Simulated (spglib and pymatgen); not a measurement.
Simulated powder pattern, Cu Kα, λ = 1.54184 Å (kinematic, ideal powder, no thermal factors, no anomalous dispersion; the 14 strongest lines at most, above 1 %, up to 2θ = 90°):

```json
[
 {"2θ (°)": "15.43", "I/Imax (%)": "21"},
 {"2θ (°)": "25.01", "I/Imax (%)": "50"},
 {"2θ (°)": "28.67", "I/Imax (%)": "100"},
 {"2θ (°)": "28.95", "I/Imax (%)": "90"},
 {"2θ (°)": "29.52", "I/Imax (%)": "36"},
 {"2θ (°)": "30.07", "I/Imax (%)": "49"},
 {"2θ (°)": "31.15", "I/Imax (%)": "17"},
 {"2θ (°)": "43.25", "I/Imax (%)": "18"},
 {"2θ (°)": "45.80", "I/Imax (%)": "28"},
 {"2θ (°)": "46.75", "I/Imax (%)": "21"},
 {"2θ (°)": "49.89", "I/Imax (%)": "41"},
 {"2θ (°)": "51.32", "I/Imax (%)": "39"},
 {"2θ (°)": "56.60", "I/Imax (%)": "16"},
 {"2θ (°)": "60.00", "I/Imax (%)": "16"}
]
```

Q: Which structure gives this pattern?
(A) CsVTeO6, Imma (No. 74), a = 7.1184 Å, b = 7.2738 Å, c = 10.1827 Å, α = β = γ = 90.00°
(B) Cs2Ge(TeO4)3, R-3m, hexagonal axes (No. 166), a = b = 7.1900 Å, c = 17.0237 Å, α = β = 90.00°, γ = 120.00°
(C) Cs2Al(TeO4)3, R-3m, hexagonal axes (No. 166), a = b = 7.3120 Å, c = 17.2249 Å, α = β = 90.00°, γ = 120.00°

A: C, Cs2Al(TeO4)3, R-3m, hexagonal axes (No. 166), a = b = 7.3120 Å, c = 17.2249 Å, α = β = 90.00°, γ = 120.00°

Other candidates: CsVTeO6, DFT-relaxed, Materials Project mp-1225864; Cs2Ge(TeO4)3, DFT-relaxed, Materials Project mp-1226191.

The structure is the DFT-relaxed one (GGA, GGA+U or r2SCAN) of Materials Project entry mp-1226182. By spglib and pymatgen, symprec 0.01 Å.
